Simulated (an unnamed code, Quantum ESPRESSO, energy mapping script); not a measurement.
## VBr2O: energy mapping under PBE+U (3.52 eV), QE, GBRV

Aim: the exchange couplings of VBr2O from the energies of a few collinear orders, and the ordering temperature that they give.

Calculated with Quantum ESPRESSO 7.5; PBE with U = 3.52 eV on V d, ortho-atomic projectors; plane waves, U on orthogonalised atomic orbitals unless named otherwise, collinear spin, no spin–orbit coupling.

Most raw output is cut from this account.

## 1. The starting structure

It takes space group P-1 (No. 2, triclinic). Conventional cell: a = 3.604 Å, b = 3.667 Å, c = 7.033 Å, α = 75.12°, β = 75.70°, γ = 89.98°. V has 2 O at 1.80 Å and 4 Br at 2.55 Å nearest. Br has 2 V at 2.55 Å nearest. Nearest to O lie 2 V at 1.80 Å. Farther neighbours and most contacts between anions are not listed.

The cell comes from a database of computed structures, and need not be the one that the compound takes in experiment.

A Hubbard U penalises fractional filling of the shell. It raises the cost of virtual hops to the neighbours, so couplings that rest on such hops usually weaken. These runs use Quantum ESPRESSO.

## 2. Which atoms carry moments

One run in the crystal's own cell, under PBE with U = 2.56 eV on V d, ortho-atomic projectors, Quantum ESPRESSO with GBRV potentials, shows which elements keep a moment. Transition or f elements with 0.3 μB or more enter the spin model; moments induced on other atoms do not.

The input, pw.in:

```
&control
  calculation = 'scf'
  prefix = 'pw'
  outdir = './tmp/'
  pseudo_dir = './pseudo/'
  verbosity = 'low'
/
&system
  ibrav = 0
  nat = 4
  ntyp = 3
  ecutwfc = 45
  ecutrho = 360
  nbnd = 26
  occupations = 'smearing'
  smearing = 'fd'
  degauss = 0.00367493
  nspin = 2
  starting_magnetization(1) = 0.1538
/
&electrons
  conv_thr = 1.0e-08
  electron_maxstep = 120
  mixing_beta = 0.3
  mixing_mode = 'plain'
/
ATOMIC_SPECIES
  V 50.9415 V.upf
  Br 79.9040 Br.upf
  O 15.9990 O.upf
CELL_PARAMETERS angstrom
  3.60393272 0.00000000 0.00000000
  0.00097096 3.66722019 0.00000000
  1.73736492 1.80533924 6.57120626
ATOMIC_POSITIONS crystal
  V 0.00000000 0.00000000 0.00000000
  Br 0.86997742 0.36731617 0.26932662
  Br 0.13002258 0.63268383 0.73067338
  O 0.50000000 0.00000000 0.00000000
K_POINTS automatic
  6 6 3 0 0 0
HUBBARD {ortho-atomic}
U V-3d 2.56
```

Launch:

```console
$ OMP_NUM_THREADS=1 mpirun -n 4 pw.x -nk 4 -in pw.in > pw.out
```

It took 60 s on 4 MPI ranks of Arm Neoverse V1, shared host; peak memory 0.83 GiB.

Spin moment in the sphere by atom:

```
atom  spin moment in the sphere (μB)
  V1                           0.879
 Br2                          -0.052
 Br3                          -0.052
  O4                          -0.133
```

The run ends ferromagnetic; V carries the moments.

## 3. Run 1 (parallel; cell A, 8 atoms)

Each cell gets its own parallel run on the same mesh, so that most of the mesh error cancels in the differences.

The potential files are GBRV's for PBE; pw.x takes the functional from them.

The input, pw.in:

```
&control
  calculation = 'scf'
  prefix = 'pw'
  outdir = './tmp/'
  pseudo_dir = './pseudo/'
  verbosity = 'low'
/
&system
  ibrav = 0
  nat = 8
  ntyp = 3
  ecutwfc = 45
  ecutrho = 360
  nbnd = 48
  occupations = 'smearing'
  smearing = 'fd'
  degauss = 0.00367493
  nspin = 2
  starting_magnetization(1) = 0.1538
/
&electrons
  conv_thr = 2.0e-08
  electron_maxstep = 120
  mixing_beta = 0.3
  mixing_mode = 'plain'
/
ATOMIC_SPECIES
  V 50.9415 V.upf
  Br 79.9040 Br.upf
  O 15.9990 O.upf
CELL_PARAMETERS angstrom
  -3.60296176 3.66722019 0.00000000
  3.60490368 3.66722019 0.00000000
  -1.73639396 1.86188095 -6.57120626
ATOMIC_POSITIONS crystal
  V 0.00000000 0.00000000 0.00000000
  V 0.50000000 0.50000000 0.00000000
  Br 0.88333268 0.75331010 0.73067338
  Br 0.38333269 0.25331011 0.73067338
  Br 0.61666732 0.74668990 0.26932662
  Br 0.11666731 0.24668989 0.26932662
  O 0.75000000 0.25000000 0.00000000
  O 0.25000000 0.75000000 0.00000000
K_POINTS automatic
  5 4 3 0 0 0
HUBBARD {ortho-atomic}
U V-3d 3.52
```

Wall time 3 min (4 MPI ranks); peak memory 1.3 GiB.

Spin moment in the sphere by atom:

| atom | spin moment in the sphere (μB) |
| --- | --- |
| V1 | 0.914 |
| V2 | 0.914 |
| Br3 | -0.063 |
| Br4 | -0.063 |
| Br5 | -0.063 |
| Br6 | -0.063 |
| O7 | -0.152 |
| O8 | -0.152 |

The run ends ferromagnetic.

## 4. Compensated +− start in cell A (8 atoms)

This order reverses 2 of the 2 neighbours at 3.60 Å, 2 of the 2 neighbours at 3.67 Å and 0 of the 4 neighbours at 5.14 Å, counted for an average magnetic atom.

Changes to pw.in since step 3:

```diff
@@ -10,6 +10,6 @@
   nat = 8
-  ntyp = 3
+  ntyp = 4
   ecutwfc = 45
   ecutrho = 360
-  nbnd = 48
+  nbnd = 46
   occupations = 'smearing'
@@ -19,2 +19,3 @@
   starting_magnetization(1) = 0.1538
+  starting_magnetization(2) = -0.1538
 /
@@ -27,3 +28,4 @@
 ATOMIC_SPECIES
-  V 50.9415 V.upf
+  V1 50.9415 V.upf
+  V2 50.9415 V.upf
   Br 79.9040 Br.upf
@@ -35,4 +37,4 @@
 ATOMIC_POSITIONS crystal
-  V 0.00000000 0.00000000 0.00000000
-  V 0.50000000 0.50000000 0.00000000
+  V1 0.00000000 0.00000000 0.00000000
+  V2 0.50000000 0.50000000 0.00000000
   Br 0.88333268 0.75331010 0.73067338
@@ -46,2 +48,3 @@
 HUBBARD {ortho-atomic}
-U V-3d 3.52
+U V1-3d 3.52
+U V2-3d 3.52
```

Wall time 2.4 min (4 MPI ranks); peak memory 1.3 GiB; 9.5 min of CPU time.

Spin moment in the sphere by atom:

```csv
atom,spin moment in the sphere (μB)
V1,0.835
V2,-0.835
Br3,0.000
Br4,0.000
Br5,0.000
Br6,0.000
O7,0.000
O8,0.000
```

The run ends antiferromagnetic, 15.42 meV a magnetic atom above the parallel order of its cell, a difference that unlike orbital or electronic states can set, not exchange alone.

## 5. Order 3: parallel, cell B of 8 atoms

A new cell needs its own zero of energy.

This run holds the same structure in another cell (a 5.141 → 3.604 Å, b 5.142 → 7.047 Å, c 7.047 → 7.334 Å, α 89.1 → 105.3°, β 68.8 → 90.0°, γ 89.0 → 104.3°).

The input, pw.in:

```
&control
  calculation = 'scf'
  prefix = 'pw'
  outdir = './tmp/'
  pseudo_dir = './pseudo/'
  verbosity = 'low'
/
&system
  ibrav = 0
  nat = 8
  ntyp = 3
  ecutwfc = 45
  ecutrho = 360
  nbnd = 48
  occupations = 'smearing'
  smearing = 'fd'
  degauss = 0.00367493
  nspin = 2
  starting_magnetization(1) = 0.1538
/
&electrons
  conv_thr = 2.0e-08
  electron_maxstep = 120
  mixing_beta = 0.3
  mixing_mode = 'plain'
/
ATOMIC_SPECIES
  V 50.9415 V.upf
  Br 79.9040 Br.upf
  O 15.9990 O.upf
CELL_PARAMETERS angstrom
  -3.60393272 0.00000000 0.00000000
  1.73639396 -1.86188095 6.57120626
  0.00194192 7.33444038 0.00000000
ATOMIC_POSITIONS crystal
  V 0.00000000 0.00000000 0.00000000
  V 0.00000000 0.00000000 0.50000000
  Br 0.13002258 0.26932662 0.31832140
  Br 0.13002258 0.26932662 0.81832140
  Br 0.86997742 0.73067338 0.68167860
  Br 0.86997742 0.73067338 0.18167860
  O 0.50000000 0.00000000 0.00000000
  O 0.50000000 0.00000000 0.50000000
K_POINTS automatic
  6 3 3 0 0 0
HUBBARD {ortho-atomic}
U V-3d 3.52
```

It took 2.5 min on 4 MPI ranks; peak memory 1.3 GiB.

The run ends ferromagnetic. For each magnetic atom its energy differs from the parallel run of the first cell by -0.55 meV, an error that one common reference would have brought in.

## 6. Run 4 (compensated +−; cell B, 8 atoms)

This order reverses 0 of the 2 neighbours at 3.60 Å, 2 of the 2 neighbours at 3.67 Å and 4 of the 4 neighbours at 5.14 Å, counted for an average magnetic atom.

Changes to pw.in since step 5:

```diff
@@ -10,6 +10,6 @@
   nat = 8
-  ntyp = 3
+  ntyp = 4
   ecutwfc = 45
   ecutrho = 360
-  nbnd = 48
+  nbnd = 46
   occupations = 'smearing'
@@ -19,2 +19,3 @@
   starting_magnetization(1) = 0.1538
+  starting_magnetization(2) = -0.1538
 /
@@ -27,3 +28,4 @@
 ATOMIC_SPECIES
-  V 50.9415 V.upf
+  V1 50.9415 V.upf
+  V2 50.9415 V.upf
   Br 79.9040 Br.upf
@@ -35,4 +37,4 @@
 ATOMIC_POSITIONS crystal
-  V 0.00000000 0.00000000 0.00000000
-  V 0.00000000 0.00000000 0.50000000
+  V1 0.00000000 0.00000000 0.00000000
+  V2 0.00000000 0.00000000 0.50000000
   Br 0.13002258 0.26932662 0.31832140
@@ -46,2 +48,3 @@
 HUBBARD {ortho-atomic}
-U V-3d 3.52
+U V1-3d 3.52
+U V2-3d 3.52
```

Elapsed: 2.2 min, on 4 MPI ranks; peak memory 1.3 GiB.

The run ends antiferromagnetic, 3.47 meV a magnetic atom above the parallel order of its cell, a difference that unlike orbital or electronic states can set, not exchange alone.

## 7. Parallel start in cell C (8 atoms)

The cell differs from that of the last finished run.

The input, pw.in:

```
&control
  calculation = 'scf'
  prefix = 'pw'
  outdir = './tmp/'
  pseudo_dir = './pseudo/'
  verbosity = 'low'
/
&system
  ibrav = 0
  nat = 8
  ntyp = 3
  ecutwfc = 45
  ecutrho = 360
  nbnd = 48
  occupations = 'smearing'
  smearing = 'fd'
  degauss = 0.00367493
  nspin = 2
  starting_magnetization(1) = 0.1538
/
&electrons
  conv_thr = 2.0e-08
  electron_maxstep = 120
  mixing_beta = 0.3
  mixing_mode = 'plain'
/
ATOMIC_SPECIES
  V 50.9415 V.upf
  Br 79.9040 Br.upf
  O 15.9990 O.upf
CELL_PARAMETERS angstrom
  0.00097096 3.66722019 0.00000000
  1.86656780 -1.80533924 -6.57120626
  -7.20786545 0.00000000 0.00000000
ATOMIC_POSITIONS crystal
  V 0.00000000 0.00000000 0.50000000
  V 0.00000000 0.00000000 0.00000000
  Br 0.36731617 0.73067338 0.93034798
  Br 0.36731617 0.73067338 0.43034798
  Br 0.63268383 0.26932662 0.06965202
  Br 0.63268383 0.26932662 0.56965202
  O 0.00000000 0.00000000 0.25000000
  O 0.00000000 0.00000000 0.75000000
K_POINTS automatic
  6 3 3 0 0 0
HUBBARD {ortho-atomic}
U V-3d 3.52
```

Wall time 2.5 min (4 MPI ranks); peak memory 1.3 GiB; 10 min of CPU time.

The run ends ferromagnetic. For each magnetic atom its energy differs from the parallel run of the first cell by -0.57 meV, an error that one common reference would have brought in.

## 8. Run 6 (compensated +−; cell C, 8 atoms)

This order reverses 2 of the 2 neighbours at 3.60 Å, 0 of the 2 neighbours at 3.67 Å and 4 of the 4 neighbours at 5.14 Å, counted for an average magnetic atom.

Changes to pw.in since step 7:

```diff
@@ -10,6 +10,6 @@
   nat = 8
-  ntyp = 3
+  ntyp = 4
   ecutwfc = 45
   ecutrho = 360
-  nbnd = 48
+  nbnd = 46
   occupations = 'smearing'
@@ -19,2 +19,3 @@
   starting_magnetization(1) = 0.1538
+  starting_magnetization(2) = -0.1538
 /
@@ -27,3 +28,4 @@
 ATOMIC_SPECIES
-  V 50.9415 V.upf
+  V1 50.9415 V.upf
+  V2 50.9415 V.upf
   Br 79.9040 Br.upf
@@ -35,4 +37,4 @@
 ATOMIC_POSITIONS crystal
-  V 0.00000000 0.00000000 0.50000000
-  V 0.00000000 0.00000000 0.00000000
+  V1 0.00000000 0.00000000 0.50000000
+  V2 0.00000000 0.00000000 0.00000000
   Br 0.36731617 0.73067338 0.93034798
@@ -46,2 +48,3 @@
 HUBBARD {ortho-atomic}
-U V-3d 3.52
+U V1-3d 3.52
+U V2-3d 3.52
```

Wall time 2.1 min (4 MPI ranks); peak memory 1.3 GiB; 8.3 min of CPU time.

The run ends antiferromagnetic, 14.09 meV a magnetic atom above the parallel order of its cell, a difference that unlike orbital or electronic states can set, not exchange alone.

## 9. Order 7: parallel, cell D of 8 atoms

The parallel order again, as the reference for this cell.

This run holds the same structure in another cell (a 3.667 → 3.604 Å, b 7.066 → 3.667 Å, c 7.208 → 13.143 Å, α 105.3 → 89.8°, β 90.0 → 89.4°, γ 104.8 → 90.0°).

The input, pw.in:

```
&control
  calculation = 'scf'
  prefix = 'pw'
  outdir = './tmp/'
  pseudo_dir = './pseudo/'
  verbosity = 'low'
/
&system
  ibrav = 0
  nat = 8
  ntyp = 3
  ecutwfc = 45
  ecutrho = 360
  nbnd = 48
  occupations = 'smearing'
  smearing = 'fd'
  degauss = 0.00367493
  nspin = 2
  starting_magnetization(1) = 0.1538
/
&electrons
  conv_thr = 2.0e-08
  electron_maxstep = 120
  mixing_beta = 0.3
  mixing_mode = 'plain'
/
ATOMIC_SPECIES
  V 50.9415 V.upf
  Br 79.9040 Br.upf
  O 15.9990 O.upf
CELL_PARAMETERS angstrom
  -3.60393272 0.00000000 0.00000000
  -0.00097096 -3.66722019 0.00000000
  -0.13017384 -0.05654172 13.14241251
ATOMIC_POSITIONS crystal
  V 0.50000000 0.50000000 0.50000000
  V 0.00000000 0.00000000 0.00000000
  Br 0.49535927 0.99802052 0.63466331
  Br 0.99535927 0.49802052 0.13466331
  Br 0.00464073 0.50197948 0.86533669
  Br 0.50464073 0.00197948 0.36533669
  O 0.00000000 0.50000000 0.50000000
  O 0.50000000 0.00000000 0.00000000
K_POINTS automatic
  6 6 2 0 0 0
HUBBARD {ortho-atomic}
U V-3d 3.52
```

The job ended after 3.5 min (4 MPI ranks; peak memory 1.4 GiB).

The run ends ferromagnetic. For each magnetic atom its energy differs from the parallel run of the first cell by -0.61 meV, an error that one common reference would have brought in.

## 10. Order 8: compensated +−, cell D of 8 atoms

This order reverses 0 of the 2 neighbours at 3.60 Å, 0 of the 2 neighbours at 3.67 Å and 0 of the 4 neighbours at 5.14 Å, counted for an average magnetic atom.

Changes to pw.in since step 9:

```diff
@@ -10,6 +10,6 @@
   nat = 8
-  ntyp = 3
+  ntyp = 4
   ecutwfc = 45
   ecutrho = 360
-  nbnd = 48
+  nbnd = 46
   occupations = 'smearing'
@@ -19,2 +19,3 @@
   starting_magnetization(1) = 0.1538
+  starting_magnetization(2) = -0.1538
 /
@@ -27,3 +28,4 @@
 ATOMIC_SPECIES
-  V 50.9415 V.upf
+  V1 50.9415 V.upf
+  V2 50.9415 V.upf
   Br 79.9040 Br.upf
@@ -35,4 +37,4 @@
 ATOMIC_POSITIONS crystal
-  V 0.50000000 0.50000000 0.50000000
-  V 0.00000000 0.00000000 0.00000000
+  V1 0.50000000 0.50000000 0.50000000
+  V2 0.00000000 0.00000000 0.00000000
   Br 0.49535927 0.99802052 0.63466331
@@ -46,2 +48,3 @@
 HUBBARD {ortho-atomic}
-U V-3d 3.52
+U V1-3d 3.52
+U V2-3d 3.52
```

Wall time 3.4 min (4 MPI ranks); peak memory 1.4 GiB.

The run ends antiferromagnetic, 0.05 meV a magnetic atom above the parallel order of its cell, a difference that unlike orbital or electronic states can set, not exchange alone.

## 11. From energies to couplings

Each energy difference is a sum of couplings weighted by the pairs that the order reverses. A few near shells are fitted to the differences by least squares. Energies are those extrapolated to zero occupation width, not the free energies F.

The orders that converged (zero: parallel moments in the same cell):

```
                   order  atoms  energy (meV a magnetic atom)  moments (μB)  moments kept as typed  opposed neighbours at 3.60, 3.67, 5.14 Å
      parallel in cell A      8                          0.00          0.91                    yes                                   0, 0, 0
compensated +− in cell A      8                         15.42          0.84                    yes                                   2, 2, 0
      parallel in cell B      8                          0.00          0.92                    yes                                   0, 0, 0
compensated +− in cell B      8                          3.47          0.90                    yes                                   0, 2, 4
      parallel in cell C      8                          0.00          0.92                    yes                                   0, 0, 0
compensated +− in cell C      8                         14.09          0.85                    yes                                   2, 0, 4
      parallel in cell D      8                          0.00          0.92                    yes                                   0, 0, 0
compensated +− in cell D      8                          0.05          0.92                    yes                                   0, 0, 0
```

The Heisenberg fit (each pair counts twice, positive J is ferromagnetic):

| pair | distance (Å) | neighbours | J (meV) |
| --- | --- | --- | --- |
| V–V | 3.60 | 2 | 3.26 |
| V–V | 3.67 | 2 | 0.600 |
| V–V | 5.14 | 4 | 0.133 |

## 12. Results

| Item | Value |
| --- | --- |
| couplings | not to be trusted |

In words: The warning signs here (open shells started apart) can come from unlike orbital states, and these open shells were not started from one set of occupation matrices, so the fitted couplings are not taken as the crystal's.

9 further runs of the session are left out of this account and of its counts and ranges: runs hit by known faults of a program or its files, repeats, responses too ill-conditioned to give a U, cells squeezed past sense, harmless faults, or fits whose shells could not be counted again from the structure.

[Logs and program files are shortened in this print: banners, set-up blocks, solver, clock and traceback lines can be left out without a mark of their own.]

[Logs are printed without paths, hosts, clocks, repeated set-up lines and the standing remarks that a program may print on its own settings, such as how far it seeks lower states.]

[Hosts, paths, dates, database ids (printed as entryN), source tags and the programs' standing remarks are cut or masked in the printed files.]

[Where a cell is said to come from a database of computed structures, the database is the Materials Project.]
